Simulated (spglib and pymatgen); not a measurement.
Nb3Si: a form to analyse

```
CELL_PARAMETERS angstrom
     -5.17646     5.17646     2.58309
      5.17646    -5.17646     2.58309
      5.17646     5.17646    -2.58309
ATOMIC_POSITIONS crystal
  Nb 0.83882 0.65781 0.01765
  Nb 0.17883 0.16118 0.81899
  Nb 0.64016 0.82117 0.98235
  Nb 0.34219 0.35984 0.18101
  Nb 0.50343 0.12759 0.66088
  Nb 0.15745 0.49657 0.62416
  Nb 0.46671 0.84255 0.33912
  Nb 0.87241 0.53329 0.37584
  Nb 0.46922 0.06424 0.02896
  Nb 0.55974 0.53078 0.59502
  Nb 0.03528 0.44026 0.97104
  Nb 0.93576 0.96472 0.40498
  Si 0.01184 0.68808 0.73924
  Si 0.72740 0.98816 0.67624
  Si 0.94884 0.27260 0.26076
  Si 0.31192 0.05116 0.32376
```

Task: Write the same structure as an XYZ file.

Result: 
```xyz
16
Lattice="-5.1765 5.1765 2.5831 5.1765 -5.1765 2.5831 5.1765 5.1765 -2.5831" Properties=species:S:1:pos:R:3 pbc="T T T"
Nb    -0.8456     1.0284     3.8203
Nb     4.1481     4.3308    -1.2372
Nb     6.0221     4.1481     1.2372
Nb     1.0284     0.8456     1.3458
Nb     1.4755     5.3665    -0.0771
Nb     4.9864     1.4755     0.0771
Nb     3.7010    -0.1901     2.5060
Nb     0.1901     3.7010     2.6602
Nb    -1.9465     2.2463     1.3032
Nb     2.9302     3.2300     1.2799
Nb     7.1229     2.9302    -1.2799
Nb     2.2463     1.9465     3.8630
Si     7.3272     0.3261    -0.1016
Si     4.8503     2.1507     2.6847
Si    -2.1507     4.8503     2.4815
Si     0.3261     3.0257     0.1016
```

Coordinates from mp-1205390 of the Materials Project (computed, not measured). Worked out with spglib and pymatgen to 0.01 Å.
